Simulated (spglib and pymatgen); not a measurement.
## La3LuBeS7: a form to analyse

Space group P6₃ (No. 173); a = b = 10.3010 Å, c = 6.1886 Å, α = β = 90.00°, γ = 120.00°

| atom | site | symmetry | x | y | z |
|---|---|---|---|---|---|
| La | 6c | 1 | 0.3961 | 0.2592 | 0.2495 |
| Lu | 2a | 3.. | 0.0000 | 0.0000 | 0.0185 |
| Be | 2b | 3.. | 0.3333 | 0.6667 | 0.1607 |
| S | 6c | 1 | 0.0806 | 0.2366 | 0.2699 |
| S | 6c | 1 | 0.1161 | 0.5965 | 0.0285 |
| S | 2b | 3.. | 0.6667 | 0.3333 | 0.0091 |

Question: List the strongest reflections for Cu Kα radiation (λ = 1.54184 Å).

Answer: Simulated powder pattern, Cu Kα, λ = 1.54184 Å (kinematic, ideal powder, no thermal factors, no anomalous dispersion; the 30 strongest lines at most, above 1 %, up to 2θ = 90°):

```json
[
 {"2θ (°)": "9.92", "d (Å)": "8.921", "I/Imax (%)": "85", "hkl": "(1 0 -1 0)"},
 {"2θ (°)": "17.22", "d (Å)": "5.150", "I/Imax (%)": "12", "hkl": "(1 1 -2 0)"},
 {"2θ (°)": "17.44", "d (Å)": "5.085", "I/Imax (%)": "45", "hkl": "(1 0 -1 1)"},
 {"2θ (°)": "22.46", "d (Å)": "3.959", "I/Imax (%)": "35", "hkl": "(1 1 -2 1)"},
 {"2θ (°)": "24.60", "d (Å)": "3.619", "I/Imax (%)": "44", "hkl": "(2 0 -2 1)"},
 {"2θ (°)": "26.43", "d (Å)": "3.372", "I/Imax (%)": "100", "hkl": "(1 2 -3 0)+(2 1 -3 0)"},
 {"2θ (°)": "30.18", "d (Å)": "2.961", "I/Imax (%)": "25", "hkl": "(2 1 -3 1)+(1 2 -3 1)"},
 {"2θ (°)": "33.43", "d (Å)": "2.680", "I/Imax (%)": "40", "hkl": "(3 0 -3 1)"},
 {"2θ (°)": "33.79", "d (Å)": "2.652", "I/Imax (%)": "54", "hkl": "(1 1 -2 2)"},
 {"2θ (°)": "34.84", "d (Å)": "2.575", "I/Imax (%)": "19", "hkl": "(2 2 -4 0)"},
 {"2θ (°)": "35.30", "d (Å)": "2.542", "I/Imax (%)": "56", "hkl": "(2 0 -2 2)"},
 {"2θ (°)": "36.31", "d (Å)": "2.474", "I/Imax (%)": "25", "hkl": "(1 3 -4 0)+(3 1 -4 0)"},
 {"2θ (°)": "39.21", "d (Å)": "2.297", "I/Imax (%)": "37", "hkl": "(3 1 -4 1)+(1 3 -4 1)"},
 {"2θ (°)": "39.53", "d (Å)": "2.280", "I/Imax (%)": "39", "hkl": "(2 1 -3 2)+(1 2 -3 2)"},
 {"2θ (°)": "42.15", "d (Å)": "2.144", "I/Imax (%)": "17", "hkl": "(3 0 -3 2)"},
 {"2θ (°)": "46.66", "d (Å)": "1.947", "I/Imax (%)": "32", "hkl": "(4 1 -5 0)+(1 4 -5 0)"},
 {"2θ (°)": "46.75", "d (Å)": "1.943", "I/Imax (%)": "19", "hkl": "(3 2 -5 1)+(2 3 -5 1)"},
 {"2θ (°)": "47.02", "d (Å)": "1.932", "I/Imax (%)": "32", "hkl": "(3 1 -4 2)+(1 3 -4 2)"},
 {"2θ (°)": "49.06", "d (Å)": "1.857", "I/Imax (%)": "18", "hkl": "(1 4 -5 1)+(4 1 -5 1)"},
 {"2θ (°)": "50.44", "d (Å)": "1.809", "I/Imax (%)": "11", "hkl": "(4 0 -4 2)"},
 {"2θ (°)": "53.70", "d (Å)": "1.707", "I/Imax (%)": "16", "hkl": "(3 2 -5 2)+(2 3 -5 2)"},
 {"2θ (°)": "54.42", "d (Å)": "1.686", "I/Imax (%)": "17", "hkl": "(2 4 -6 0)+(4 2 -6 0)"},
 {"2θ (°)": "55.79", "d (Å)": "1.648", "I/Imax (%)": "11", "hkl": "(1 4 -5 2)+(4 1 -5 2)"},
 {"2θ (°)": "58.23", "d (Å)": "1.584", "I/Imax (%)": "12", "hkl": "(3 1 -4 3)+(1 3 -4 3)"},
 {"2θ (°)": "59.77", "d (Å)": "1.547", "I/Imax (%)": "9.4", "hkl": "(0004)"},
 {"2θ (°)": "66.49", "d (Å)": "1.406", "I/Imax (%)": "16", "hkl": "(1 2 -3 4)+(2 1 -3 4)"},
 {"2θ (°)": "72.94", "d (Å)": "1.297", "I/Imax (%)": "9.6", "hkl": "(5 2 -7 2)+(2 5 -7 2)"},
 {"2θ (°)": "76.49", "d (Å)": "1.245", "I/Imax (%)": "11", "hkl": "(6 1 -7 2)+(1 6 -7 2)"},
 {"2θ (°)": "79.06", "d (Å)": "1.211", "I/Imax (%)": "12", "hkl": "(4 1 -5 4)+(1 4 -5 4)"},
 {"2θ (°)": "85.11", "d (Å)": "1.140", "I/Imax (%)": "9.5", "hkl": "(2 4 -6 4)+(4 2 -6 4)"}
]
```

Structure: Materials Project mp-1190796, relaxed with DFT. (spglib and pymatgen; tolerance 0.01 Å.)
